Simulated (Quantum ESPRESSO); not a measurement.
A self-consistent single point of Li (Im-3m, 1 atom in the cell) with Quantum ESPRESSO

Method: PBEsol, SSSP 1.1.2 precision (PBE) pseudopotentials (plane waves; Quantum ESPRESSO).

The input file:

```fortran
&CONTROL
    calculation = 'scf'
    prefix = 'run'
    outdir = './tmp/'
    pseudo_dir = './'
    tprnfor = .true.
    tstress = .true.
/
&SYSTEM
    ibrav = 0
    nat = 1
    ntyp = 1
    ecutwfc = 50
    ecutrho = 400
    occupations = 'smearing'
    smearing = 'gauss'
    degauss = 0.0073499
    input_dft = 'pbesol'
/
&ELECTRONS
    conv_thr = 1.0d-8
/
ATOMIC_SPECIES
Li     6.9400  li_pbe_v1.4.uspp.F.UPF
CELL_PARAMETERS {angstrom}
  -1.7502350000     1.7502350000     1.7502350000
   1.7502350000    -1.7502350000     1.7502350000
   1.7502350000     1.7502350000    -1.7502350000
ATOMIC_POSITIONS {crystal}
Li    0.0000000000    0.0000000000    0.0000000000
K_POINTS {automatic}
9 9 9  0 0 0
```

The program printed (abridged):

```
     Message from routine setup:
     using ibrav=0 with symmetry is DISCOURAGED, use correct ibrav instead
     G-vector sticks info
     --------------------
     sticks:   dense  smooth     PW     G-vecs:    dense   smooth      PW
     Sum         981     483    159                19477     6819    1253

     bravais-lattice index     =            0
     lattice parameter (alat)  =       5.7287  a.u.
     unit-cell volume          =     144.7257 (a.u.)^3
     number of atoms/cell      =            1
     number of atomic types    =            1
     number of electrons       =         3.00
     number of Kohn-Sham states=            6
     kinetic-energy cutoff     =      50.0000  Ry
     charge density cutoff     =     400.0000  Ry
     scf convergence threshold =      1.0E-08
     mixing beta               =       0.7000
     number of iterations used =            8  plain     mixing
     Exchange-correlation= PBESOL
                           (   1   4  10   8   0   0   0)

     crystal axes: (cart. coord. in units of alat)
               a(1) = (  -0.577350   0.577350   0.577350 )
               a(2) = (   0.577350  -0.577350   0.577350 )
               a(3) = (   0.577350   0.577350  -0.577350 )

     reciprocal axes: (cart. coord. in units 2 pi/alat)
               b(1) = (  0.000000  0.866025  0.866025 )
               b(2) = (  0.866025  0.000000  0.866025 )
               b(3) = (  0.866025  0.866025  0.000000 )

     ./li_pbe_v1.4.uspp.F.UPF
     Pseudo is Ultrasoft, Zval =  3.0
     Using radial grid of  751 points,  5 beta functions with:
     Q(r) pseudized with 10 coefficients,  rinner =    1.150   1.150   1.150

     atomic species   valence    mass     pseudopotential
     Li                3.00     6.94000     Li( 1.00)

     48 Sym. Ops., with inversion, found

   Cartesian axes

     site n.     atom                  positions (alat units)
         1        Li     tau(   1) = (   0.0000000   0.0000000   0.0000000  )

     number of k points=    35  Gaussian smearing, width (Ry)=  0.0073
                       cart. coord. in units 2pi/alat
        k(    1) = (   0.0000000   0.0000000   0.0000000), wk =   0.0027435
        k(    2) = (   0.0962250   0.0962250   0.0000000), wk =   0.0329218
        k(    3) = (   0.1924501   0.1924501   0.0000000), wk =   0.0329218
   [... 32 lines left out ...]

     Dense  grid:    19477 G-vectors     FFT dimensions: (  40,  40,  40)

     Smooth grid:     6819 G-vectors     FFT dimensions: (  25,  25,  25)

     Initial potential from superposition of free atoms

     starting charge       2.5493, renormalised to       3.0000

     Self-consistent Calculation

     iteration #  1     ecut=    50.00 Ry     beta= 0.70
     Davidson diagonalization with overlap
     ethr =  1.00E-02,  avg # of iterations =  6.6

     total energy              =     -14.37443155 Ry
     estimated scf accuracy    <       0.16583723 Ry

     iteration #  2     ecut=    50.00 Ry     beta= 0.70
     Davidson diagonalization with overlap
     ethr =  5.53E-03,  avg # of iterations =  1.0

     total energy              =     -14.37657762 Ry
     estimated scf accuracy    <       0.00795087 Ry

     iteration #  3     ecut=    50.00 Ry     beta= 0.70
     Davidson diagonalization with overlap
     ethr =  2.65E-04,  avg # of iterations =  2.7

     total energy              =     -14.37823725 Ry
     estimated scf accuracy    <       0.00002466 Ry

   [... 2 blocks of this kind left out ...]

     iteration #  6     ecut=    50.00 Ry     beta= 0.70
     Davidson diagonalization with overlap
     ethr =  2.93E-08,  avg # of iterations =  1.1

     total energy              =     -14.37834310 Ry
     estimated scf accuracy    <       0.00000002 Ry

     iteration #  7     ecut=    50.00 Ry     beta= 0.70
     Davidson diagonalization with overlap
     ethr =  5.51E-10,  avg # of iterations =  2.1

     End of self-consistent calculation

          k = 0.0000 0.0000 0.0000 (   887 PWs)   bands (ev):

   -45.3015  -2.7253  14.9109  14.9109  14.9109  19.4446

          k = 0.0962 0.0962 0.0000 (   885 PWs)   bands (ev):

   -45.2996  -2.4958  13.3577  13.9450  14.5213  17.5231

   [... 33 blocks of this kind left out ...]

     the Fermi energy is     0.7471 ev

!    total energy              =     -14.37834311 Ry
     estimated scf accuracy    <          9.3E-09 Ry
     smearing contrib. (-TS)   =      -0.00028552 Ry
     internal energy E=F+TS    =     -14.37805759 Ry

     The total energy is F=E-TS. E is the sum of the following terms:
     one-electron contribution =      -9.84781580 Ry
     hartree contribution      =       3.69236101 Ry
     xc contribution           =      -3.27121208 Ry
     ewald contribution        =      -4.95139072 Ry

     convergence has been achieved in   7 iterations

     Forces acting on atoms (cartesian axes, Ry/au):

     atom    1 type  1   force =     0.00000000    0.00000000    0.00000000

     Total force =     0.000000     Total SCF correction =     0.000000

          total   stress  (Ry/bohr**3)                   (kbar)     P=       -6.70
  -0.00004554   0.00000000   0.00000000           -6.70        0.00        0.00
   0.00000000  -0.00004554   0.00000000            0.00       -6.70        0.00
   0.00000000   0.00000000  -0.00004554            0.00        0.00       -6.70

   JOB DONE.
```

The run converged in 7 iterations.

The starting cell has typed, rounded lattice constants, without a prior relaxation at this level. Its lattice was rescaled by up to half a per cent.
